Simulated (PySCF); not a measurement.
Gas-phase reaction: 2 BHCl2 + B2H6 = 4 BH2 + 2 Cl2

Method: PySCF energies (xtb for GFN2) plus ideal-gas RRHO corrections (1 bar). † marks an energy on the PBE0/def2-TZVP geometry and frequencies; other levels use their own. 6-31G* has spherical d functions here. Open shells (unrestricted): BH2 (multiplicity 2); the rest are closed-shell singlets. GFN2 has no spin-polarisation term. B3LYP is the form with VWN-RPA correlation.

```tsv
level	ΔH°(298 K), kJ
B3LYP/6-31G*	…
GFN2-xTB	1616
PBE/def2-TZVP†	…
PBE0/def2-SVP†	1838
r2SCAN/def2-TZVP†	…
LDA/def2-TZVP†	1955
```

Question: Fill in the missing entries.

Answer: 
- B3LYP/6-31G*, ΔH°(298 K), kJ: 1750
- PBE/def2-TZVP†, ΔH°(298 K), kJ: 1752
- r2SCAN/def2-TZVP†, ΔH°(298 K), kJ: 1742
